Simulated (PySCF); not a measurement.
Gas-phase reaction: 6 PO + 2 H → 2 HPO₃ + P₄

Method: PySCF energies plus ideal-gas RRHO corrections (1 bar). † marks an energy on the PBE0/def2-TZVP geometry and frequencies; other levels use their own. 6-31G* has spherical d functions here. Open shells (unrestricted): PO (multiplicity 2), H (multiplicity 2); the rest are closed-shell singlets. Spin-orbit splitting is ignored; it lowers the true energy and changes the entropy of PO. B3LYP is the form with VWN-RPA correlation. HPO₃: computed as isolated molecules; such fragments, hydroxides, amides, oligomers or adducts are transient or little studied in the gas.

```csv
level,"ΔH°(298 K), kJ"
B3LYP/6-31G*,-1394
HF/6-31G*,[?]
HF/def2-TZVP†,-1203
PBE0/def2-QZVP†,[?]
PBE0/def2-TZVP,-1646
r2SCAN/def2-TZVP†,[?]
ωB97X-V/def2-TZVP†,-1600
```

### Question
What belongs in the gaps?

### Answer

- HF/6-31G*, ΔH°(298 K), kJ: -1123
- PBE0/def2-QZVP†, ΔH°(298 K), kJ: -1639
- r2SCAN/def2-TZVP†, ΔH°(298 K), kJ: -1656
